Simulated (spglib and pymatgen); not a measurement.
# HfSb in P2₁3

Space group P2₁3 (No. 198); a = b = c = 5.6070 Å, α = β = γ = 90.00°

```json
[
 {"atom": "Hf", "site": "4a", "symmetry": ".3.", "x": "0.1437", "y": "0.1437", "z": "0.1437"},
 {"atom": "Sb", "site": "4a", "symmetry": ".3.", "x": "0.8437", "y": "0.8437", "z": "0.8437"}
]
```

Task: Can this crystal be polar, piezoelectric or chiral, and how many independent tensor components has it?

Result: 
| Item | Value |
|---|---|
| Point group | 23 |
| Centre of inversion | no |
| Chiral (Sohncke) group | yes |
| Spontaneous polarisation | forbidden |
| Dielectric tensor | 1 independent; non-zero ε11, ε22, ε33 |
| Piezoelectric tensor | 1 independent; non-zero d14, d25, d36 |
| Elastic tensor | 3 independent; non-zero C11, C12, C13, C22, C23, C33, C44, C55, C66 |

(Cartesian frame: a along x, b in the xy plane; Voigt indices.)

Structure: Materials Project mp-1079914, relaxed with DFT. Worked out with spglib and pymatgen to 0.01 Å.
